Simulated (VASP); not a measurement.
# VSe2: structure and properties in VASP, part 6 of 14

Aim: relax VSe2, then compute properties on the relaxed cell. The start is a computed cell from the Materials Project.

VASP 6.6.1, plane waves and PAW; the level of theory is named at each step.

Still holding for the runs below: The magnetic order comes from the search above, where another run lay slightly lower; longer or canted patterns were not tried. The cell is doubled for it, so bands and modes from the zone boundary of the chemical cell fold onto Γ and the labels are those of the larger cell. The bonds form layers, held to each other by dispersion, which PBEsol lacks, so the spacing between them is unreliable.

So far, largest spin moment in the PAW sphere (μB): step 2 (magnetic order: ferromagnetic) 1.42; step 3 (magnetic order: antiferromagnetic, q = (0, 0, 1/2)) 1.42; step 4 (magnetic order: antiferromagnetic, q = (1/2, 1/2, 1/2)) 1.42; step 5 (magnetic order: antiferromagnetic, q = (1/2, 1/2, 0)) 1.43; step 7 (full relaxation (PBEsol + U)) 1.46.

### Step 8. Second relaxation

Level of this step: PBEsol, DFT+U (V d 5 eV), spin-polarised from an antiferromagnetic start; plane waves and PAW (V_sv, Se) (VASP).

The basis stayed that of the start cell while the cell moved. A rerun from the cell reached resets it; the error of the finite cutoff stays.

Contents of INCAR:

```
SYSTEM = VSe2
PREC = Accurate
ENCUT = 400
EDIFF = 1E-06
NELM = 100
ISMEAR = 0
SIGMA = 0.05
LREAL = .FALSE.
ALGO = Normal
GGA = PS
NBANDS = 34
ISPIN = 2
MAGMOM = 1.42 -1.42 0.06 -0.06 -0.06 0.06
LDAU = .TRUE.
LDAUTYPE = 2
LDAUL = 2 -1
LDAUU = 5 0
LDAUJ = 0 0
LDAUPRINT = 1
LASPH = .TRUE.
LMAXMIX = 4
LORBIT = 11
LWAVE = .FALSE.
LCHARG = .FALSE.
KPAR = 8
IBRION = 2
NSW = 60
ISIF = 3
EDIFFG = -0.01
```

Contents of POSCAR:

```
VSe2
1.0
    6.9512624233     -0.0701335500      0.0349391150
    1.7074468878      2.9573847609      0.0000000000
    3.5069971404     -0.0531759024      6.1937270644
V Se
2 4
Direct
    0.0000000000      0.0000000000      0.0000000000
    0.5000000000      0.0000000000      0.0000000000
    0.7950763943      0.3303059318      0.7492353477
    0.2950763943      0.3303059318      0.7492353477
    0.7049236057      0.6696940682      0.2507646523
    0.2049236057      0.6696940682      0.2507646523
```

Contents of KPOINTS:

```
Automatic mesh
0
Gamma
9 9 9
0 0 0
```

PAW data sets: V_sv and Se (PBE family, release 64).

Run with:

```console
$ mpirun -np 8 vasp_std
```

The program printed:

```text
[... set-up lines as in an earlier step ...]
 entering main loop
       N       E                     dE             d eps       ncg     rms          rms(c)
DAV:   1     0.428524227991E+03    0.42852E+03   -0.21948E+04 32192   0.115E+03
DAV:   2    -0.387980690903E+00   -0.42891E+03   -0.41045E+03 31682   0.348E+02
DAV:   3    -0.360701474516E+02   -0.35682E+02   -0.34553E+02 35692   0.901E+01
DAV:   4    -0.370001033161E+02   -0.92996E+00   -0.92611E+00 33600   0.135E+01
DAV:   5    -0.370104955177E+02   -0.10392E-01   -0.10384E-01 33138   0.164E+00    0.281E+01
DAV:   6    -0.409174991517E+02   -0.39070E+01   -0.67189E+01 33432   0.642E+01    0.393E+01
DAV:   7    -0.301464565289E+02    0.10771E+02   -0.79527E+01 32692   0.697E+01    0.122E+01
DAV:   8    -0.293578822329E+02    0.78857E+00   -0.80006E+00 29584   0.137E+01    0.569E+00
DAV:   9    -0.296066523185E+02   -0.24877E+00   -0.26880E+00 30192   0.635E+00    0.345E+00
DAV:  10    -0.298664149592E+02   -0.25976E+00   -0.48407E-01 31096   0.382E+00    0.238E+00
DAV:  11    -0.300097668896E+02   -0.14335E+00   -0.13728E-01 29984   0.289E+00    0.105E+00
DAV:  12    -0.300559139688E+02   -0.46147E-01   -0.41391E-02 31138   0.133E+00    0.668E-01
DAV:  13    -0.300734955840E+02   -0.17582E-01   -0.17075E-02 29678   0.959E-01    0.415E-01
DAV:  14    -0.300802483296E+02   -0.67527E-02   -0.12190E-02 29038   0.658E-01    0.301E-01
DAV:  15    -0.300815717022E+02   -0.13234E-02   -0.16353E-03 31806   0.329E-01    0.129E-01
DAV:  16    -0.300826746594E+02   -0.11030E-02   -0.22552E-03 31860   0.348E-01    0.119E-01
DAV:  17    -0.300831532730E+02   -0.47861E-03   -0.54894E-04 29114   0.206E-01    0.900E-02
DAV:  18    -0.300833339604E+02   -0.18069E-03   -0.20706E-04 30774   0.827E-02    0.794E-02
DAV:  19    -0.300838246918E+02   -0.49073E-03   -0.13201E-03 31476   0.243E-01    0.582E-02
DAV:  20    -0.300842895223E+02   -0.46483E-03   -0.20183E-03 29188   0.268E-01    0.475E-02
DAV:  21    -0.300845949633E+02   -0.30544E-03   -0.14722E-03 29108   0.231E-01    0.452E-02
DAV:  22    -0.300847900512E+02   -0.19509E-03   -0.94787E-04 29340   0.188E-01    0.376E-02
DAV:  23    -0.300848967280E+02   -0.10668E-03   -0.40346E-04 29368   0.125E-01    0.264E-02
DAV:  24    -0.300849489874E+02   -0.52259E-04   -0.19973E-04 31788   0.918E-02    0.121E-02
DAV:  25    -0.300849666309E+02   -0.17644E-04   -0.16491E-04 30084   0.804E-02    0.842E-03
DAV:  26    -0.300849727830E+02   -0.61521E-05   -0.47436E-05 32460   0.411E-02    0.520E-03
DAV:  27    -0.300849747371E+02   -0.19541E-05   -0.22184E-06 23528   0.105E-02    0.226E-03
DAV:  28    -0.300849750528E+02   -0.31576E-06   -0.12880E-06 17720   0.877E-03
   1 F= -.30084975E+02 E0= -.30084284E+02  d E =-.300850E+02  mag=    -0.0000
 curvature:   0.00 expect dE= 0.000E+00 dE for cont linesearch  0.000E+00
 trial: gam= 0.00000 g(F)=  0.185E-04 g(S)=  0.491E-04 ort = 0.000E+00 (trialstep = 0.100E+01)
 search vector abs. value=  0.677E-04
 bond charge predicted
       N       E                     dE             d eps       ncg     rms          rms(c)
DAV:   1    -0.300852277456E+02   -0.25301E-03   -0.64219E-03 27880   0.737E-01    0.124E-01
DAV:   2    -0.300852372114E+02   -0.94658E-05   -0.15205E-03 32076   0.380E-01    0.132E-01
DAV:   3    -0.300850398161E+02    0.19740E-03   -0.49926E-04 31544   0.221E-01    0.355E-02
DAV:   4    -0.300850217831E+02    0.18033E-04   -0.92951E-05 28516   0.589E-02    0.172E-02
DAV:   5    -0.300850212552E+02    0.52800E-06   -0.69814E-06 31284   0.213E-02
   2 F= -.30085021E+02 E0= -.30084329E+02  d E =-.462023E-04  mag=     0.0000
 trial-energy change:   -0.000046  1 .order   -0.000044   -0.000068   -0.000020
 step:   1.4166(harm=  1.4166)  dis= 0.00044  next Energy=   -30.085023 (dE=-0.479E-04)
 reached required accuracy - stopping structural energy minimisation
```

Wall time 4 min (8 MPI ranks of Intel Xeon 6975P-C (Granite Rapids), shared host); peak memory 7.2 GiB; 32 min of CPU time.

OUTCAR, selected parts (step 8):

```text
   ENCUT  =  400.0 eV  29.40 Ry    5.42 a.u.  11.34  5.57 11.61*2*pi/ulx,y,z

   NELECT =      50.0000    total number of electrons

atom =   1  type =  1  l = 2

 onsite density matrix

spin component  1

  0.3589 -0.0701  0.1935 -0.0050 -0.0759
 -0.0701  0.3698 -0.0650 -0.0352 -0.0860
  0.1935 -0.0650  0.7443  0.1125 -0.1117
 -0.0050 -0.0352  0.1125  0.4104 -0.0701
 -0.0759 -0.0860 -0.1117 -0.0701  0.2712

spin component  2

  0.1287 -0.0004 -0.0122 -0.0957 -0.0014
 -0.0004  0.2189 -0.0019  0.0173 -0.0961
 -0.0122 -0.0019  0.0455  0.0033  0.0070
 -0.0957  0.0173  0.0033  0.1989 -0.0004
 -0.0014 -0.0961  0.0070 -0.0004  0.1271

 occupancies and eigenvectors

  o =  0.0405  v =  0.0000  0.0000  0.0000  0.0000  0.0000 -0.3278  0.1101 -0.8990 -0.1906  0.1893      0.0000  0.0000  0.0000  0.0000  0.0000  0.0000  0.0000  0.0000  0.0000  0.0000
  o =  0.0635  v =  0.0000  0.0000  0.0000  0.0000  0.0000  0.6149 -0.2771 -0.4346  0.4799 -0.3550      0.0000  0.0000  0.0000  0.0000  0.0000  0.0000  0.0000  0.0000  0.0000  0.0000
  o =  0.0684  v =  0.0000  0.0000  0.0000  0.0000  0.0000  0.4287  0.4458 -0.0000  0.2574  0.7425      0.0000  0.0000  0.0000  0.0000  0.0000  0.0000  0.0000  0.0000  0.0000  0.0000
  o =  0.1479  v = -0.4235 -0.4604 -0.0000 -0.2658 -0.7335  0.0000  0.0000  0.0000  0.0000  0.0000      0.0000  0.0000  0.0000  0.0000  0.0000  0.0000  0.0000  0.0000  0.0000  0.0000
  o =  0.2598  v =  0.0000  0.0000  0.0000  0.0000  0.0000  0.5143  0.4014 -0.0535 -0.6952 -0.2969      0.0000  0.0000  0.0000  0.0000  0.0000  0.0000  0.0000  0.0000  0.0000  0.0000
  o =  0.2864  v =  0.7364 -0.1105 -0.4776  0.1914 -0.4251  0.0000  0.0000  0.0000  0.0000  0.0000      0.0000  0.0000  0.0000  0.0000  0.0000  0.0000  0.0000  0.0000  0.0000  0.0000
  o =  0.2867  v =  0.0000  0.0000  0.0000  0.0000  0.0000 -0.2574  0.7425  0.0000  0.4287 -0.4458      0.0000  0.0000  0.0000  0.0000  0.0000  0.0000  0.0000  0.0000  0.0000  0.0000
  o =  0.3987  v = -0.2800 -0.4677 -0.1427  0.8101  0.1616  0.0000  0.0000  0.0000  0.0000  0.0000      0.0000  0.0000  0.0000  0.0000  0.0000  0.0000  0.0000  0.0000  0.0000  0.0000
  o =  0.4289  v =  0.2658 -0.7335  0.0000 -0.4235  0.4604  0.0000  0.0000  0.0000  0.0000  0.0000      0.0000  0.0000  0.0000  0.0000  0.0000  0.0000  0.0000  0.0000  0.0000  0.0000
  o =  0.8926  v = -0.3597  0.1379 -0.8669 -0.2388  0.2077  0.0000  0.0000  0.0000  0.0000  0.0000      0.0000  0.0000  0.0000  0.0000  0.0000  0.0000  0.0000  0.0000  0.0000  0.0000

atom =   2  type =  1  l = 2

 onsite density matrix

spin component  1

spin component  2

 occupancies and eigenvectors

  o =  0.0405  v = -0.3278  0.1101 -0.8990 -0.1906  0.1893  0.0000  0.0000  0.0000  0.0000  0.0000      0.0000  0.0000  0.0000  0.0000  0.0000  0.0000  0.0000  0.0000  0.0000  0.0000
  o =  0.0635  v =  0.6149 -0.2771 -0.4346  0.4799 -0.3550  0.0000  0.0000  0.0000  0.0000  0.0000      0.0000  0.0000  0.0000  0.0000  0.0000  0.0000  0.0000  0.0000  0.0000  0.0000
  o =  0.0684  v =  0.4287  0.4458 -0.0000  0.2574  0.7425  0.0000  0.0000  0.0000  0.0000  0.0000      0.0000  0.0000  0.0000  0.0000  0.0000  0.0000  0.0000  0.0000  0.0000  0.0000
  o =  0.1479  v =  0.0000  0.0000  0.0000  0.0000  0.0000 -0.4235 -0.4604 -0.0000 -0.2658 -0.7335      0.0000  0.0000  0.0000  0.0000  0.0000  0.0000  0.0000  0.0000  0.0000  0.0000
  o =  0.2598  v =  0.5143  0.4014 -0.0535 -0.6952 -0.2969  0.0000  0.0000  0.0000  0.0000  0.0000      0.0000  0.0000  0.0000  0.0000  0.0000  0.0000  0.0000  0.0000  0.0000  0.0000
  o =  0.2864  v =  0.0000  0.0000  0.0000  0.0000  0.0000  0.7364 -0.1105 -0.4776  0.1914 -0.4251      0.0000  0.0000  0.0000  0.0000  0.0000  0.0000  0.0000  0.0000  0.0000  0.0000
  o =  0.2867  v = -0.2574  0.7425  0.0000  0.4287 -0.4458  0.0000  0.0000  0.0000  0.0000  0.0000      0.0000  0.0000  0.0000  0.0000  0.0000  0.0000  0.0000  0.0000  0.0000  0.0000
  o =  0.3987  v =  0.0000  0.0000  0.0000  0.0000  0.0000 -0.2800 -0.4677 -0.1427  0.8101  0.1616      0.0000  0.0000  0.0000  0.0000  0.0000  0.0000  0.0000  0.0000  0.0000  0.0000
  o =  0.4289  v =  0.0000  0.0000  0.0000  0.0000  0.0000  0.2658 -0.7335  0.0000 -0.4235  0.4604      0.0000  0.0000  0.0000  0.0000  0.0000  0.0000  0.0000  0.0000  0.0000  0.0000
  o =  0.8926  v =  0.0000  0.0000  0.0000  0.0000  0.0000 -0.3597  0.1379 -0.8669 -0.2388  0.2077      0.0000  0.0000  0.0000  0.0000  0.0000  0.0000  0.0000  0.0000  0.0000  0.0000

 E-fermi :   4.6064

 spin component 1
 k-point     1 :       0.0000    0.0000    0.0000
  band No.  band energies     occupation
    ...
     20       2.9529      1.00000
     21       3.1902      1.00000
     22       3.8397      1.00000
     23       3.9792      1.00000
     24       4.5541      0.93056
     25       5.2021      0.00000
     26       5.2572      0.00000
     27       5.4403      0.00000
     28       5.9428      0.00000
     29       6.3093      0.00000
    ...

 k-point     2 :       0.1111    0.0000   -0.0000
  band No.  band energies     occupation
    ...
     20       2.8226      1.00000
     21       3.0816      1.00000
     22       3.8208      1.00000
     23       4.0112      1.00000
     24       4.5055      0.99784
     25       4.9802      0.00000
     26       5.0021      0.00000
     27       5.5796      0.00000
     28       5.9884      0.00000
     29       6.3844      0.00000
    ...

  Total        0.0540405      0.0410222      0.0059690     -0.0112742      0.0004369     -0.0002543
  in kB        0.6782186      0.5148360      0.0749117     -0.1414935      0.0054834     -0.0031912
  external PRESSURE =       0.4226554 kB  Pullay stress =       0.0000000 kB

 POSITION                                       TOTAL-FORCE (eV/Angst)
 -----------------------------------------------------------------------------------
      6.95272     -0.07162      0.03534         0.000000     -0.000000      0.000000
      3.47636     -0.03581      0.01767         0.000000     -0.000000      0.000000
      8.72053      0.87901      4.66680         0.007089     -0.004093     -0.002731
      5.24417      0.91482      4.64913         0.007089     -0.004093     -0.002731
      6.92381      1.91635      1.57705        -0.007089      0.004093      0.002731
      3.44745      1.95215      1.55938        -0.007089      0.004093      0.002731
 -----------------------------------------------------------------------------------
    total drift:                                0.000000      0.000000      0.000000

  FREE ENERGIE OF THE ION-ELECTRON SYSTEM (eV)
  ---------------------------------------------------
  free  energy   TOTEN  =       -30.0850212552 eV

  energy  without entropy=      -30.0836376432  energy(sigma->0) =      -30.08432945

 magnetization (x)
# of ion       s       p       d       tot
------------------------------------------
    1        0.013   0.012   1.430   1.456
    2       -0.013  -0.012  -1.430  -1.456
    3        0.002   0.068  -0.002   0.068
    4       -0.002  -0.068   0.002  -0.068
    5       -0.002  -0.068   0.002  -0.068
    6        0.002   0.068  -0.002   0.068
--------------------------------------------------
tot          0.000   0.000   0.000   0.000

[... 4 parts as in an earlier step ...]

[... 13 further parts left out ...]
```

CONTCAR:

```
VSe2
   1.00000000000000
     6.9527219935479074   -0.0716169524950555    0.0353403117464979
     1.7071694482396051    2.9569042214853343    0.0000000000000017
     3.5080823158490473   -0.0541227883473851    6.1908409254991996
  V               Se
     2     4
Direct
     1.0000000000000000    0.0000000000000000    0.0000000000000000
     0.5000000000000000    0.0000000000000000    0.0000000000000000
     0.7951114578550356    0.3302464099904384    0.7492842642090431
     0.2951114578550356    0.3302464099904384    0.7492842642090431
     0.7048885421449644    0.6697535900095616    0.2507157357909569
     0.2048885421449644    0.6697535900095616    0.2507157357909569
```

Little changed from the start: no atom moved by 0.005 Å and no cell edge by 0.1 %.

Numbers from this step:

```yaml
energy_at_zero_smearing: -30.08 eV
fermi_energy: 4.606 eV
pressure: 0.04227 GPa
scf_cycles_over_all_ionic_steps: 33
```

It ends with a largest force of 0.009 eV/Å and a pressure of 0.04 GPa. The volume moved by only 0.03 %, so the volume is settled.

(Continued in part 7 of 14.)

[Lines on the potential files, build, host, timing and source positions are cut from VASP's logs without a mark.]

[Logs are printed without paths, hosts, clocks, repeated set-up lines and the standing remarks that a program may print on its own settings, such as how far it seeks lower states.]

[Hosts, paths, dates, database ids (printed as entryN), source tags and the programs' standing remarks are cut or masked in the printed files.]

[A measured line is paired with the nearest computed mode of its activity, which favours agreement.]

[In band tables of VASP the shares of atoms and orbitals are scaled to a sum of 1 inside the atoms' spheres.]
